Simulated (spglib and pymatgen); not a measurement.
## Ta$_{3}$Ru structure problem

Space group Fm-3m (No. 225); a = b = c = 6.4366 Å, α = β = γ = 90.00°

```csv
atom,site,symmetry,x,y,z
Ta,8c,-43m,0.2500,0.2500,0.2500
Ta,4b,m-3m,0.5000,0.5000,0.5000
Ru,4a,m-3m,0.0000,0.0000,0.0000
```

### Question
Compute the powder pattern for Cu Kα radiation (λ = 1.54184 Å).

### Answer
Simulated powder pattern, Cu Kα, λ = 1.54184 Å (kinematic, ideal powder, no thermal factors, no anomalous dispersion; the 30 strongest lines at most, above 1 %, up to 2θ = 90°):

```csv
2θ (°),I/Imax (%),hkl
23.95,3.2,(111)
27.72,1.7,(200)
39.60,100,(220)
46.81,2.0,(311)
57.25,17,(400)
71.85,36,(422)
85.30,12,(440)
```

The structure is the DFT-relaxed one (GGA, GGA+U or r2SCAN) of Materials Project entry mp-977390. Worked out with spglib and pymatgen to 0.01 Å.
